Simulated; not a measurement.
## What CaSiSe3 (built on the sites of a database entry of CaSiO3) distorts into

Which phase does CaSiSe3 (built on the sites of a database entry of CaSiO3) fall into along its unstable mode, and how much energy does it gain?

Main program and level: unnamed code; DFT PBEsol, scalar-relativistic, plane waves, PAW.

Report form: the programs' logs are mostly left out.

The structure was built from a prototype and need not be the compound's stable phase.

## 1. Set-up

Symmetry: Pm-3m, No. 221, cubic system. Conventional cell: a = 4.849 Å, b = 4.849 Å, c = 4.849 Å, α = 90.00°, β = 90.00°, γ = 90.00°. Ca has 12 Se at 3.43 Å nearest. Si has 6 Se at 2.42 Å nearest. Nearest to Se lie 2 Si at 2.42 Å and 4 Ca at 3.43 Å. Farther neighbours and most contacts between anions are not listed.

## 2. Response at finite wavevector

The cell comes from relaxations at this level that are not shown. Stability and thermal properties need the whole zone. Linear response on a 2×2×2 q mesh gives force constants as far as a supercell of that size would.

input.yaml reads:

```yaml
crystal:
  lattice:
    - [4.8490180453, 0.0, 0.0]
    - [0.0, 4.8490180453, 0.0]
    - [0.0, 0.0, 4.8490180453]
  atoms:
    - { symbol: Ca, position: [0.5, 0.5, 0.5] }
    - { symbol: Si, position: [0.0, 0.0, 0.0] }
    - { symbol: Se, position: [0.0, 0.5, 0.0] }
    - { symbol: Se, position: [0.0, 0.0, 0.5] }
    - { symbol: Se, position: [0.5, 0.0, 0.0] }
kpoints:
  mp_grid: { grid: [8, 8, 8] }
hamiltonian:
  xc: pbesol
scf:
  occupations: { method: methfessel_paxton, width: 0.2 }
output:
  eigenvalues: true
phonons:
  method: dfpt
  qmesh: [2, 2, 2]
  temperatures: { t_max: 1000, t_step: 50 }
  qpath:
    path:
      - [[0.0, 0.0, 0.0], [0.0, 0.5, 0.0], [0.5, 0.5, 0.0], [0.0, 0.0, 0.0], [0.5, 0.5, 0.5], [0.0, 0.5, 0.0]]
      - [[0.5, 0.5, 0.5], [0.5, 0.5, 0.0]]
    npoints: 10
```

Command:

```console
dft run input.yaml --threads 8 --pin off --max-ram 14336MiB --backend cpu --events-out ev --progress --plain --runs-dir out
```

It took 85 s on 8 threads of Intel Xeon 6975P-C (Granite Rapids), shared host; peak memory 1.8 GiB.

This step gave:

* volume per atom: 22.80 Å³
* gap on the k-mesh: 0 eV
* sum-rule residual before enforcement: 9.37e-6 eV/Å²
* lowest frequency on the path: -103.3 cm⁻¹
* point group: m-3m
* highest frequency on the path or at a solved wavevector: 324.8 cm⁻¹
* highest optical mode at the zone centre (no LO-TO term): 226.5 cm⁻¹
* lowest optical zone-centre mode: -102.5 cm⁻¹
* lowest mode on the q mesh (acoustic modes at Γ apart): -103.3 cm⁻¹

Frequencies (cm⁻¹) solved at each irreducible wavevector; negative means imaginary. Frequencies by wavevector, by row:

| q in reciprocal lattice units | star | mode 1 | mode 2 | mode 3 | mode 4 | mode 13 | mode 14 | mode 15 |
| --- | --- | --- | --- | --- | --- | --- | --- | --- |
| 0 0 0 | 1 | -102.5 | -102.5 | -102.5 | -42.2 | 226.5 | 226.5 | 226.5 |
| 0 0 -0.5 | 3 | -98.7 | -84.7 | -72.5 | -72.5 | 222.6 | 222.6 | 282.7 |
| 0 -0.5 -0.5 | 3 | -103.3 | -103.3 | -93.6 | -59.8 | 214.6 | 306.4 | 306.4 |
| -0.5 -0.5 -0.5 | 1 | -100.5 | -100.5 | -100.5 | -69.1 | 324.8 | 324.8 | 324.8 |

Interpolated from a 2×2×2 q mesh. Phonon branches along the path, in cm⁻¹:

| point | branch 1 | branch 2 | branch 3 | branch 4 | branch 12 | branch 13 | branch 14 | branch 15 |
| --- | --- | --- | --- | --- | --- | --- | --- | --- |
| Γ | -102 | -102 | -102 | -42 | 0 | 226 | 226 | 226 |
| halfway | -92 | -92 | -82 | -76 | 144 | 224 | 224 | 246 |
| X | -99 | -85 | -72 | -72 | 191 | 223 | 223 | 283 |
| halfway | -100 | -96 | -85 | -67 | 189 | 219 | 254 | 295 |
| M | -103 | -103 | -94 | -60 | 195 | 214 | 306 | 306 |
| halfway | -94 | -83 | -82 | -78 | 156 | 222 | 249 | 251 |
| Γ | -102 | -102 | -102 | -42 | 0 | 226 | 226 | 226 |
| halfway | -91 | -91 | -88 | -64 | 169 | 252 | 252 | 256 |
| R | -100 | -100 | -100 | -69 | 210 | 325 | 325 | 325 |
| halfway | -99 | -97 | -88 | -70 | 191 | 255 | 258 | 305 |
| X | -99 | -85 | -72 | -72 | 191 | 223 | 223 | 283 |
| jump to R | -100 | -100 | -100 | -69 | 210 | 325 | 325 | 325 |
| halfway | -100 | -100 | -97 | -66 | 201 | 260 | 316 | 316 |
| M | -103 | -103 | -94 | -60 | 195 | 214 | 306 | 306 |

Symmetry leaves 4 wavevectors to solve. The lowest mode among them, the acoustic zeros apart, lies at q = (0, -0.5, -0.5) and is imaginary, 103.3i cm⁻¹, so the energy falls along it.

## 3. The mode frozen in, largest atomic shift 0 Å

The mode followed lies at Γ with frequency 102.5i cm⁻¹ and is 3-fold degenerate, one of the unstable modes though not the softest. At small amplitude the distorted cell has space group no. 99 by a symmetry search on the positions. The undistorted cell that holds it gives the zero of energy on the same k mesh.

input.yaml, the sections that differ from step 2:

```yaml
output:
  forces: true
  stress: true
  eigenvalues: true
# crystal, kpoints, hamiltonian, scf: as in step 2
# phonons: removed
```

The job ended after 0.81 s (8 threads; peak memory 0.64 GiB).

This step gave:

```
pressure                         : 0.002489 GPa
energy from the undistorted cell : 0 meV/atom
```

The run ends at a pressure of 0.00 GPa.

## 4. The mode frozen in, largest atomic shift 0.32 Å

The atoms are moved along the unstable eigenvector, the largest shift by 0.32 Å, with the cell fixed.

input.yaml, the sections that differ from step 3:

```yaml
crystal:
  lattice:
    - [4.8490180453, 0.0, 0.0]
    - [0.0, 4.8490180453, 0.0]
    - [0.0, 0.0, 4.8490180453]
  atoms:
    - { symbol: Ca, position: [0.5, 0.5404349581, 0.5] }
    - { symbol: Si, position: [0.0, 0.0659927427, 0.0] }
    - { symbol: Se, position: [0.0, 0.5147735225, 0.0] }
    - { symbol: Se, position: [0.0, -0.0293819141, 0.5] }
    - { symbol: Se, position: [0.5, -0.0293819141, 0.0] }
# kpoints, hamiltonian, scf, output: as in step 3
```

The job ended after 2.6 s (8 threads; peak memory 0.68 GiB; 18 s of CPU time).

Numbers from this step:

```yaml
pressure: 1.189 GPa
energy_from_the_undistorted_cell: -13.36 meV/atom
```

The energy, extrapolated to zero smearing, is -13.36 meV/atom against the undistorted cell.

The run ends at a pressure of 1.19 GPa, with forces up to 0.87 eV/Å.

## 5. Energy along the mode, all amplitudes (two of the runs are shown above)

An imaginary frequency means negative curvature, so the energy should fall and then rise again as anharmonic terms take over.

This step gave:

| Property | Result |
| --- | --- |
| depth at the lowest point sampled | 13.36 meV/atom |
| largest atomic shift at that point | 0.32 Å |

The energy from the parent by largest atomic shift:

| largest atomic shift (Å) | energy from the parent (meV/atom) |
| --- | --- |
| 0.000 | 0 |
| 0.040 | -0.477 |
| 0.080 | -1.86 |
| 0.140 | -5.27 |
| 0.220 | -10.7 |
| 0.320 | -13.4 |
| 0.450 | 12.1 |

Displacement at unit largest shift by atom:

| atom | x (Å) | y (Å) | z (Å) | size |
| --- | --- | --- | --- | --- |
| Ca1 | 0.00 | 0.61 | 0.00 | 0.61 |
| Si2 | 0.00 | 1.00 | 0.00 | 1.00 |
| Se3 | 0.00 | 0.22 | 0.00 | 0.22 |
| Se4 | 0.00 | -0.45 | 0.00 | 0.45 |
| Se5 | 0.00 | -0.45 | 0.00 | 0.45 |

The lowest of the steps tried is at 0.32 Å, 13.4 meV/atom below the parent; the bottom of the well need not coincide with a step.

## 6. Relaxation from the frozen mode

Starting from the lowest point found, all atoms and the cell are let go, so that strain and other modes of the same symmetry can join in.

Changes to input.yaml since step 4:

```diff
@@ -21 +21,6 @@
   eigenvalues: true
+relax:
+  adjacent_minimum: "off"
+  f_tol: 0.002
+  max_steps: 120
+  cell: { stress_tol: 0.03 }
```

The job ended after 37 s (8 threads; peak memory 0.78 GiB).

The steps of the relaxation:

| step | energy less that of the first step (eV) | largest force component (eV/Å) | pressure (GPa) | volume (Å³) |
| --- | --- | --- | --- | --- |
| 1 | 0.0000 | 0.8680 | 1.19 | 114.01 |
| 2 | -0.1942 | 0.2967 | 0.42 | 115.04 |
| 3 | -0.4391 | 0.6392 | 0.53 | 116.46 |
| 4 | -0.7020 | 0.4346 | 0.61 | 117.96 |
| 5 | -0.8436 | 0.5827 | 0.60 | 119.76 |
| 6 | -0.8242 | 0.5702 | 0.07 | 125.42 |
| 7 | -0.8833 | 0.1883 | 0.40 | 121.14 |
| 8 | -0.8902 | 0.0191 | -0.08 | 122.84 |
| 9 | -0.8908 | 0.0179 | 0.07 | 122.41 |
| 10 | -0.8909 | 0.0009 | 0.01 | 122.54 |
| 11* | -0.9106 | 0.0067 | 0.25 | 122.54 |
| 12 | -0.9130 | 0.0054 | 0.06 | 123.39 |
| 13 | -0.9131 | 0.0025 | 0.00 | 123.59 |
| 14 | -0.9131 | 0.0009 | 0.00 | 123.59 |
| 15* | -0.9132 | 0.0009 | 0.00 | 123.59 |

Relaxation steps marked * repeat the geometry before them on a plane-wave basis chosen anew for their cell, so energy and pressure can jump there. Relaxation step 6 was tried and not accepted.

Forces are held to the 8 operations that the run works with; a distortion that breaks them can't arise in this run.

| cell as run | before | after | change |
| --- | --- | --- | --- |
| a (Å) | 4.849 | 4.538 | -6.4 % |
| b (Å) | 4.849 | 6.002 | +23.8 % |
| c (Å) | 4.849 | 4.538 | -6.4 % |
| volume (Å³/atom) | 22.80 | 24.72 | +8.4 % |

The atoms that moved most (Å, as changes of fractional coordinates times the final cell):

| atom | dx | dy | dz | length |
| --- | --- | --- | --- | --- |
| Ca1 | 0.000 | 0.469 | 0.000 | 0.469 |
| Se3 | 0.000 | -0.286 | 0.000 | 0.286 |
| Se5 | 0.000 | -0.167 | 0.000 | 0.167 |
| Se4 | 0.000 | -0.167 | 0.000 | 0.167 |
| Si2 | 0.000 | 0.151 | 0.000 | 0.151 |

Final coordinates:

```cif
data_structure
_symmetry_space_group_name_H-M 'P 1'
_symmetry_Int_Tables_number 1
_cell_length_a 4.5377
_cell_length_b 6.0022
_cell_length_c 4.5377
_cell_angle_alpha 90.000
_cell_angle_beta 90.000
_cell_angle_gamma 90.000
_cell_volume 123.59
loop_
_atom_site_label
_atom_site_type_symbol
_atom_site_fract_x
_atom_site_fract_y
_atom_site_fract_z
_atom_site_occupancy
Ca1 Ca 0.50000 0.61854 0.50000 1
Si2 Si 0.00000 0.09118 0.00000 1
Se3 Se 0.00000 0.46713 0.00000 1
Se4 Se 0.00000 0.94279 0.50000 1
Se5 Se 0.50000 0.94279 0.00000 1
```

This step gave:

```
pressure        : -0.001045 GPa
volume per atom : 24.72 Å³
```

The distorted start has space group P4mm; the relaxation ends in P4mm.

## 7. The new phase in its own primitive cell

The relaxed structure is symmetrised, reduced to its primitive cell and relaxed tightly, as its phonons need.

input.yaml, the sections that differ from step 6:

```yaml
crystal:
  lattice:
    - [4.5376763199, 0.0, 0.0]
    - [0.0, 4.5376763199, 0.0]
    - [0.0, 0.0, 6.0021599295]
  atoms:
    - { symbol: Ca, position: [0.5, 0.5, 0.3814617804] }
    - { symbol: Si, position: [0.0, 0.0, 0.9088169938] }
    - { symbol: Se, position: [0.0, 0.0, 0.5328657674] }
    - { symbol: Se, position: [0.0, 0.5, 0.0572090317] }
    - { symbol: Se, position: [0.5, 0.0, 0.0572090317] }
kpoints:
  mp_grid: { grid: [8, 8, 6] }
relax:
  adjacent_minimum: "off"
  f_tol: 0.001
  max_steps: 60
  cell: { stress_tol: 0.01 }
# hamiltonian, scf, output: as in step 6
```

Elapsed: 4.1 s, on 8 threads; peak memory 0.71 GiB; 29 s of CPU time.

Little changed from the start: no atom moved by 0.005 Å and no cell edge by 0.1 %.

This step gave:

- pressure: -0.001090 GPa

The largest force component left is 0.77 meV/Å and the pressure is -0.001 GPa, within the tolerances set. The cell now holds 24.72 Å³/atom.

## 8. Modes of the new phase, k-mesh 8×8×6

A relaxed structure may still be a saddle point, so its zone-centre modes are computed. No field response is asked, since the mesh shows no gap.

Changes to input.yaml since step 7:

```diff
@@ -18,9 +18,4 @@
 output:
-  forces: true
-  stress: true
   eigenvalues: true
-relax:
-  adjacent_minimum: "off"
-  f_tol: 0.001
-  max_steps: 60
-  cell: { stress_tol: 0.01 }
+phonons:
+  method: dfpt
```

Run time: 32 s. Hardware: 8 threads; peak memory 1.8 GiB; 3.7 min of CPU time.

This step gave:

```yaml
sum_rule_residual_before_enforcement: 2.52e-5 eV/Å²
point_group: 4mm
highest_optical_mode_at_the_zone_centre_no_lo_to_term: 446.7 cm⁻¹
lowest_optical_zone_centre_mode: 62.8 cm⁻¹
```

Patterns of degenerate modes are one choice out of their space. Modes at Γ, with each element's share of the kinetic energy:

| mode | frequency (cm⁻¹) | symmetry | Ca % | Si % | Se % |
| --- | --- | --- | --- | --- | --- |
| 1 | 0.0 | acoustic | 13 | 9 | 78 |
| 2 | 0.0 | acoustic | 13 | 9 | 78 |
| 3 | 0.0 | acoustic | 13 | 9 | 78 |
| 4 | 62.8 | E | 18 | 4 | 78 |
| 5 | 62.8 | E | 18 | 4 | 78 |
| 6 | 95.4 | E | 17 | 20 | 63 |
| 7 | 95.4 | E | 17 | 20 | 63 |
| 8 | 115.7 | B1 | 0 | 0 | 100 |
| 9 | 142.9 | E | 52 | 3 | 45 |
| 10 | 142.9 | E | 52 | 3 | 45 |
| 11 | 165.3 | A1 | 82 | 1 | 17 |
| 12 | 184.2 | A1 | 4 | 4 | 92 |
| 13 | 251.0 | E | 0 | 64 | 36 |
| 14 | 251.0 | E | 0 | 64 | 36 |
| 15 | 446.7 | A1 | 1 | 86 | 13 |

Displacements in mode 4 (62.8 cm⁻¹), the largest set to 1:
```
Ca1  0.07 -0.87  0.00
Si2 -0.04  0.48  0.00
Se3 -0.08  1.00  0.00
Se4  0.07  0.10  0.00
Se5 -0.01 -0.83  0.00
```

Displacements in mode 13 (251.0 cm⁻¹), the largest set to 1:
```
Ca1  0.00  0.04  0.00
Si2  0.00  1.00  0.00
Se3  0.00 -0.03  0.00
Se4  0.00 -0.44  0.00
Se5  0.00  0.09  0.00
```

Before it was imposed, the acoustic sum rule was missed by 2.5e-5 eV/Å². Small misses are needed for a sound result but don't prove that mesh and cutoff are converged. The lowest optical mode is real, 62.8 cm⁻¹.

## 9. Summary of results

```json
{
 "unstable mode of the parent": "q = (0, 0, 0), 102i cm⁻¹",
 "depth at the lowest point sampled": "13.4 meV/atom",
 "largest atomic shift at that point": "0.32 Å",
 "space group reached (within 0.01 Å)": "P4mm",
 "energy gained over the parent (first relaxation, on the mesh of the frozen mode)": "196 meV/atom",
 "volume per atom, phase reached": "24.7 Å³",
 "lowest optical zone-centre mode, phase reached": "62.8 cm⁻¹",
 "highest optical mode at the zone centre (no LO-TO term), phase reached": "447 cm⁻¹"
}
```

**Reading.** Along this mode the structure falls into P4mm, 196 meV/atom below the parent. At the parent's cell the well is 13.36 meV/atom deep on the steps tried, with its lowest point at a shift of 0.32 Å. Relaxing atoms and cell changes the gain by +182.80 meV/atom against the lowest step (energies at zero smearing). Most of the total comes from this relaxation. The new phase has no imaginary mode at the zone centre of its cell; other wavevectors were not checked. Of the 6 patterns followed to their end from this parent, this one ends 33.5 meV/atom above the lowest, Amm2. Each path keeps the symmetry of its pattern, so a lower phase may lie along a pattern not tried. With no gap, or one that is small against the smearing, the frequencies hang on the k mesh and the smearing, most of all near Kohn anomalies. The starting cell was built on a prototype and not taken from a measurement, so the phase need not exist.

[Logs are printed without paths, hosts, clocks, repeated set-up lines and the standing remarks that a program may print on its own settings, such as how far it seeks lower states.]

[Hosts, paths, dates, database ids (printed as entryN), source tags and the programs' standing remarks are cut or masked in the printed files.]
